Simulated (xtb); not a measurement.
CF3O3S, SMILES [O]S(=O)(=O)C(F)(F)F (connectivity only; charge and spin as stated), charge -1, multiplicity 1. All values are semi-empirical tight-binding results from xtb (GFN2-xTB unless named), good for trends rather than for accurate numbers. Geometry: GFN2-xTB. The spin state was assumed, not searched. The isomer is the one that the SMILES or the coordinates give; other isomers of the formula were not compared.

Computed properties:
- point group as xtb finds it = C3v
- orbital gap = 8.21 eV
- zero-point energy = 15.7 kcal/mol
- G − E(el) at 298.15 K (modified RRHO) = -4.5 kcal/mol
- static polarisability (D4 model) = 56.8 bohr³
- solvation energy, GFN2-xTB/ALPB(water) = -58.4 kcal/mol
- solvation energy, GFN2-xTB/ALPB(thf) = -46.1 kcal/mol
